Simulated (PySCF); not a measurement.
SiH₂I₂, SMILES [SiH2](I)I. Atoms are numbered in the order given.

```xyz
5

Si     0.0000     0.0000     1.1832
I      2.0389     0.0000    -0.1943
I     -2.0389     0.0000    -0.1943
H      0.0000     1.2281     2.0149
H      0.0000    -1.2281     2.0149
```
Charge 0, spin multiplicity 1.

Coordinates come from a B3LYP-D3(BJ)/def2-SVP optimisation. The isomer is the one that the SMILES or the coordinates give; other isomers of the formula were not compared. The def2 effective core potentials stand for the cores of I; spin–orbit coupling is left out.

The numbers are results of M06-2X/def2-TZVPD in PySCF, not measurements.

Mulliken values depend strongly on the basis, most of all with diffuse functions as here. ESP charges are fitted to the potential on shells at 1.4 to 2.0 van der Waals radii. Atomic charges (e):

| atom | ESP fit | Mulliken |
|---|---|---|
| Si1 | -0.25 | 0.24 |
| I2 | -0.01 | -0.12 |
| I3 | -0.01 | -0.12 |
| H4 | 0.13 | 0.00 |
| H5 | 0.13 | 0.00 |
